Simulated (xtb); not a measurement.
Mg(GeH3)(OSiH3) (GeH₆MgOSi), SMILES [SiH3][O][Mg][GeH3]. All values are semi-empirical tight-binding results from xtb (GFN2-xTB unless named), good for trends rather than for accurate numbers. Coordinates come from a GFN2-xTB optimisation. The structure was generated by enumeration; whether it is a known compound was not checked. One conformer was computed; it need not be the lowest.

Optimised geometry:

```xyz
10

Mg     0.4298    -0.4668     0.4244
Ge    -1.2134     1.0287     1.3568
H     -1.4877     1.1256     2.8434
H     -0.9998     2.4951     1.0262
H     -2.6253     0.8295     0.8348
O      1.0997    -0.9374    -1.1307
Si     1.7308    -1.4029    -2.5257
H      0.6732    -2.0343    -3.3370
H      2.8097    -2.3719    -2.2528
H      2.2731    -0.2195    -3.2194
```

The geometry has at least one imaginary mode, so it is a saddle point at that level.

For metal compounds this method's bond lengths and energies can be far off.

Estimate the properties. (Estimate from the structure and the level; the computed values follow.)


```json
{
  "orbital_gap": "3.10 eV"
}
```

Computed atomic charges and the Wiberg bond orders between heavy atoms:
charges (e) Mg1 0.42, Ge2 0.04, H3 -0.02, H4 -0.02, H5 -0.02, O6 -0.54, Si7 0.49, H8 -0.12, H9 -0.12, H10 -0.12. Bond orders Mg1–Ge2 0.83, Mg1–O6 0.83, O6–Si7 1.26.
